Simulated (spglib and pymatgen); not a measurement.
HfTaFe4: a form to analyse

Space group P-3m1 (No. 164); a = b = 4.8653 Å, c = 7.9460 Å, α = β = 90.00°, γ = 120.00°

```json
[
 {"atom": "Hf", "site": "2d", "symmetry": "3m.", "x": "0.6667", "y": "0.3333", "z": "0.4346"},
 {"atom": "Ta", "site": "2d", "symmetry": "3m.", "x": "0.6667", "y": "0.3333", "z": "0.0589"},
 {"atom": "Fe", "site": "1b", "symmetry": "-3m.", "x": "0.0000", "y": "0.0000", "z": "0.5000"},
 {"atom": "Fe", "site": "1a", "symmetry": "-3m.", "x": "0.0000", "y": "0.0000", "z": "0.0000"},
 {"atom": "Fe", "site": "6i", "symmetry": ".m.", "x": "0.1682", "y": "0.3364", "z": "0.2453"}
]
```

Task: List the strongest reflections for neutron radiation (λ = 1.5401 Å).

Result: Simulated powder pattern, neutron, λ = 1.5401 Å (kinematic, ideal powder, no thermal factors, coherent scattering alone; the 30 strongest lines at most, above 1 %, up to 2θ = 90°):

| 2θ (°) | I/Imax (%) | hkl |
|---|---|---|
| 21.06 | 9.8 | (1 0 -1 0) |
| 22.35 | 4.9 | (0002) |
| 23.88 | 4.5 | (0 1 -1 1)+(1 0 -1 1) |
| 36.91 | 17 | (1 1 -2 0) |
| 40.17 | 54 | (0 1 -1 3)+(1 0 -1 3) |
| 42.88 | 8.7 | (2 0 -2 0) |
| 43.58 | 100 | (1 1 -2 2) |
| 44.44 | 98 | (2 0 -2 1)+(0 2 -2 1) |
| 45.62 | 26 | (0004) |
| 48.88 | 33 | (0 2 -2 2)+(2 0 -2 2) |
| 50.75 | 17 | (1 0 -1 4)+(0 1 -1 4) |
| 55.68 | 13 | (2 0 -2 3)+(0 2 -2 3) |
| 57.83 | 4.1 | (2 1 -3 0) |
| 59.10 | 1.3 | (1 2 -3 1)+(2 1 -3 1) |
| 64.39 | 2.1 | (0 2 -2 4)+(2 0 -2 4) |
| 66.50 | 6.4 | (3 0 -3 0) |
| 68.69 | 43 | (1 2 -3 3)+(2 1 -3 3) |
| 71.11 | 7.4 | (0006) |
| 71.12 | 47 | (3 0 -3 2)+(0 3 -3 2) |
| 74.74 | 67 | (2 0 -2 5)+(0 2 -2 5) |
| 75.11 | 5.3 | (0 1 -1 6)+(1 0 -1 6) |
| 76.59 | 22 | (2 1 -3 4)+(1 2 -3 4) |
| 78.56 | 66 | (2 2 -4 0) |
| 82.44 | 2.0 | (3 1 -4 0) |
| 82.91 | 3.3 | (1 1 -2 6) |
| 82.92 | 3.3 | (2 2 -4 2) |
| 83.52 | 1.1 | (3 1 -4 1)+(1 3 -4 1) |
| 86.40 | 1.3 | (1 2 -3 5)+(2 1 -3 5) |
| 86.76 | 37 | (0 2 -2 6)+(2 0 -2 6) |
| 89.27 | 7.4 | (0 1 -1 7)+(1 0 -1 7) |

Coordinates from mp-1224427 of the Materials Project (computed, not measured). Worked out with spglib and pymatgen to 0.01 Å.
